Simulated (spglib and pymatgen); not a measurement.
Space group P4₂/mnm (No. 136); a = b = 4.8547 Å, c = 9.8148 Å, α = β = γ = 90.00°

```
atom  site  symmetry       x       y       z
----  ----  --------  ------  ------  ------
Mg      2a      m.mm  0.0000  0.0000  0.0000
Bi      4e      2.mm  0.0000  0.0000  0.3332
O       8j       ..m  0.3082  0.3082  0.3352
O       4f      m.2m  0.3023  0.3023  0.0000
```

In the conventional cell, repeated periodically, the O atom at (0.3082, 0.3082, 0.3352) of the first cell is removed; no atom relaxes.

Task: Give the symmetry of the changed crystal and its independent sites.

Result: Monoclinic, point group m (order 2, from 16), Pearson symbol mS34. Geometry alone; nothing is said of energy. Sites in one of the equivalent settings:

Space group Cm (No. 8); a = 6.866 Å, b = 6.866 Å, c = 9.815 Å, α = 90.00°, β = 90.00°, γ = 90.00°

```csv
atom,site,symmetry,x,y,z
Mg,2a,m,0.0000,0.0000,0.0000
Mg,2a,m,0.0000,0.5000,0.5000
Bi,2a,m,0.0000,0.5000,0.8332
Bi,2a,m,0.0000,0.5000,0.1668
Bi,2a,m,0.0000,0.0000,0.3332
Bi,2a,m,0.0000,0.0000,0.6668
O,2a,m,0.1918,0.5000,0.6648
O,4b,1,0.0000,0.1918,0.1648
O,4b,1,0.0000,0.1918,0.8352
O,2a,m,0.3082,0.0000,0.6648
O,2a,m,0.1918,0.5000,0.3352
O,2a,m,0.3023,0.0000,0.0000
O,2a,m,0.6977,0.0000,0.0000
O,4b,1,0.5000,0.3023,0.5000
```

Coordinates from mp-28447 of the Materials Project (computed, not measured). Worked out with spglib and pymatgen to 0.01 Å.
